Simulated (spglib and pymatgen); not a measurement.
## Sr2LaSbO6 in P2₁/c

```cif
data_La2O12Sb2Sr4
_chemical_formula_sum 'Sr4 La2 Sb2 O12'
_space_group_name_H-M_alt 'P21/c'
_space_group_IT_number 14
_space_group_name_Hall '-P 2ybc'
_cell_length_a 5.98091
_cell_length_b 6.10743
_cell_length_c 10.33339
_cell_angle_alpha 90.000
_cell_angle_beta 124.504
_cell_angle_gamma 90.000
loop_
_atom_site_label
_atom_site_type_symbol
_atom_site_symmetry_multiplicity
_atom_site_Wyckoff_symbol
_atom_site_fract_x
_atom_site_fract_y
_atom_site_fract_z
_atom_site_occupancy
Sr1 Sr 4 e 0.23259 0.04290 0.24934 1
La1 La 2 b 0.50000 0.50000 0.50000 1
Sb1 Sb 2 c 0.00000 0.00000 0.50000 1
O1 O 4 e 0.78641 0.30252 0.05088 1
O2 O 4 e 0.12817 0.26570 0.43862 1
O3 O 4 e 0.32848 0.46076 0.22581 1
```

Task: Decompose the zone-centre vibrations into irreducible representations and say which are IR or Raman active.

Result: Point group 2/m, 20 atoms in the primitive cell, 60 modes. Γ = 12Ag + 12Bg + 18Au + 18Bu. Acoustic: Au + 2Bu. IR active: 17Au + 16Bu. Raman active: 12Ag + 12Bg. Silent: none. (Labels as in phonopy's character tables, standard setting.)

Structure: Materials Project mp-1189102, relaxed with DFT. (spglib and pymatgen; tolerance 0.01 Å.)
